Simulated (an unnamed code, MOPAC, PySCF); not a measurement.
Scan of H₂N, doublet: symmetric bend, bond length relaxed. Scanned: H-N-H angle. Other coordinates (N-H bond length) were minimised at PBE0/def2-TZVP.

UKS-M06-2X/6-31G* = unrestricted M06-2X/6-31G*, spherical d run with PySCF 2.14.0; NEVPT4(SD)/cc-pVDZ = FIC NEVPT4(SD) on CASSCF(7,6)/cc-pVDZ, frozen core (unnamed code); PM6, unrestricted, heats of formation (MOPAC).

Energies in kcal/mol, each method relative to its own lowest point.

```tsv
a / °	UKS-M06-2X/6-31G*	NEVPT4(SD)/cc-pVDZ	PM6
180	35.5	39.2	28.7
173.90	34.9	38.8	28.2
163.11	31.4	35.0	24.8
156.85	28.1	31.4	?
148.73	22.8	25.7	17.0
139.36	16.2	18.5	11.3
132.57	11.5	?	7.4
122.91	?	7.0	?
116.18	2.6	3.6	1.0
107.07	0.2	0.6	0.0
101.82	0.0	0.0	0.4
91.12	2.4	1.4	3.9
82.05	7.8	5.8	?
74.84	14.4	11.5	16.2
66.68	24.6	20.6	26.0
60	34.9	30.1	36.2
```

Task: Complete the blanks.

Result: 
- 156.85, PM6: 21.7
- 132.57, NEVPT4(SD)/cc-pVDZ: 13.4
- 122.91, UKS-M06-2X/6-31G*: 5.7
- 122.91, PM6: 3.0
- 82.05, PM6: 9.6
